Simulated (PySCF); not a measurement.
Gas-phase reaction: 3 SnO + 6 OH → 3 Sn(OH)₂ + O₃

Energies from PySCF, thermal terms from the rigid-rotor harmonic-oscillator model, ideal gas at 1 bar. † marks an energy on the PBE0/def2-TZVP geometry and frequencies; other levels use their own. MP2 and CCSD(T) freeze the core. Open shells (unrestricted): OH (multiplicity 2, electronic degeneracy 4); the rest are closed-shell singlets. Spin-orbit splitting is ignored; it lowers the true energy and changes the entropy of OH. B3LYP is the form with VWN-RPA correlation. Sn: scalar-relativistic def2 core potential, no spin-orbit coupling. Sn(OH)₂: computed as isolated molecules; such fragments, hydroxides, amides, oligomers or adducts are transient or little studied in the gas. MP2 isn't extrapolated to the basis-set limit; its ΔH°(298 K) is -1238.7 kJ in def2-SVP and -1340.2 kJ in def2-TZVPP. CCSD(T) isn't extrapolated to the basis-set limit; its ΔH°(298 K) is -1142.2 kJ in def2-SVP and -1232.6 kJ in def2-TZVPP. The harmonic model lacks anharmonicity and excited electronic states, which grow with temperature; levels with a mode under 35 cm⁻¹ are left out. Strong static correlation: O₃. Internal rotation in Sn(OH)₂ is treated as a harmonic vibration of one conformer, which makes the entropy rough. Warning, large T1 diagnostic: O₃, SnO (CCSD(T)/def2-TZVPP†).

```csv
level,"ΔE electronic, kJ","ΔH°(298 K), kJ","ΔS°(298 K), J/K","ΔG°(2500 K), kJ"
B3LYP/def2-TZVP†,-1287,-1240,-677,393
CCSD(T)/def2-TZVPP†,-1280,-1233,-677,401
HF/def2-TZVP†,-681,-634,-677,1000
MP2/def2-SVP†,-1286,-1239,-677,395
MP2/def2-TZVPP†,-1387,-1340,-677,293
PBE/def2-SVP,-1496,-1451,-676,174
PBE0/def2-QZVP†,-1341,-1294,-677,339
r2SCAN/def2-TZVP†,-1348,-1301,-677,332
ωB97M-V/def2-TZVP†,-1378,-1331,-677,303
ωB97X-V/def2-TZVP†,-1380,-1333,-677,301
```
ΔH° is lowest at PBE/def2-SVP and highest at HF/def2-TZVP†. No reference value is set beside these.
